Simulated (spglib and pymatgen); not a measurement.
## Rb$_{2}$LiInCl$_{6}$: one structure

```
CELL_PARAMETERS angstrom
      0.00000     5.15861     5.15861
      5.15861     0.00000     5.15861
      5.15861     5.15861     0.00000
ATOMIC_POSITIONS crystal
  Rb 0.75000 0.75000 0.75000
  Rb 0.25000 0.25000 0.25000
  Li 0.50000 0.50000 0.50000
  In 0.00000 0.00000 0.00000
  Cl 0.75298 0.24702 0.24702
  Cl 0.24702 0.75298 0.75298
  Cl 0.24702 0.75298 0.24702
  Cl 0.75298 0.24702 0.75298
  Cl 0.24702 0.24702 0.75298
  Cl 0.75298 0.75298 0.24702
```

Q: Write the same structure as an XYZ file.

A: 
```xyz
10
Lattice="0.0000 5.1586 5.1586 5.1586 0.0000 5.1586 5.1586 5.1586 0.0000" Properties=species:S:1:pos:R:3 pbc="T T T"
Rb     7.7379     7.7379     7.7379
Rb     2.5793     2.5793     2.5793
Li     5.1586     5.1586     5.1586
In     0.0000     0.0000     0.0000
Cl     2.5486     5.1586     5.1586
Cl     7.7687     5.1586     5.1586
Cl     5.1586     2.5486     5.1586
Cl     5.1586     7.7687     5.1586
Cl     5.1586     5.1586     2.5486
Cl     5.1586     5.1586     7.7687
```

Structure: Materials Project mp-989583, relaxed with DFT. Analysis: spglib and pymatgen, 0.01 Å.
